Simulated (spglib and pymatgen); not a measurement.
MgTeO₄: monoclinic, a = 4.6921 Å, b = 5.5857 Å, c = 5.0304 Å, α = 90.00°, β = 93.12°, γ = 90.00°.

Task: Compute d for (-1 3 2) and (-1 1 2) and their interplanar angle.

Result: d(-1 3 2) = 1.438 Å, d(-1 1 2) = 2.099 Å, angle between normals 28.5°; both lie in the zone [201].

Task: Compute d for (211) and (1 -2 2) and their interplanar angle.

Result: d(211) = 1.949 Å, d(1 -2 2) = 1.711 Å, angle between normals 66.9°; both lie in the zone [4 -3 -5].

Task: Give the spacings of the planes (102) and (1 -1 0) and the angle between them.

Result: d(102) = 2.165 Å, d(1 -1 0) = 3.590 Å, angle between normals 67.0°; both lie in the zone [2 2 -1].

Coordinates from mp-1210588 of the Materials Project (computed, not measured). Worked out with spglib and pymatgen to 0.01 Å.
